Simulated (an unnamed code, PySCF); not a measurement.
Reaction (SMILES): c1ccncc1 + H+ -> c1c[nH+]ccc1 (at N, the best of the heteroatom sites tried; carbon was not tried)

Quantity: proton affinity (electronic), in kcal/mol. Positive where the reaction releases energy. Terms: LANL2DZ all-electron up to Ne; non-relativistic; frozen cores in correlated levels; dispersion terms only where a functional's name holds one; 6-311+G** with 5d; spin-orbit terms left out; 6-31G* and kin with 6d, 5d where marked. First-principles rows: single points at B3LYP-D3(BJ) geometries (unnamed code). The Hartree-Fock reference of c1ccncc1 is unstable towards a lower, spin-broken solution.

| level | program | proton affinity (electronic) (kcal/mol) |
|---|---|---|
| PBE/3-21G | unnamed code | 236.8 |
| PBE/6-31G* | unnamed code | 231.9 |
| PBE/6-311+G** | unnamed code | 229.4 |
| BLYP/6-31G* | unnamed code | 233.0 |
| B3LYP/LANL2DZ | unnamed code | 236.7 |
| B3LYP/6-31G* | unnamed code | 233.4 |
| B3LYP/def2-SVP | unnamed code | 233.3 |
| M06-2X/6-311+G** | PySCF | 227.5 |
| MP2/3-21G | unnamed code | 237.9 |
| B3PW91/6-31G* (5d) | PySCF | 233.7 |
| r2SCAN-D4/def2-TZVPD | unnamed code + dftd4 | 231.1 |

No value to compare with is used here. The 10 habitual levels span 227.5 (M06-2X/6-311+G**) to 237.9 kcal/mol (MP2/3-21G); r2SCAN-D4/def2-TZVPD gives 231.1.

The levels are drawn from those run, B3LYP/6-31G* more often than the rest, none by its result; runs whose electronic state is in doubt are left out.
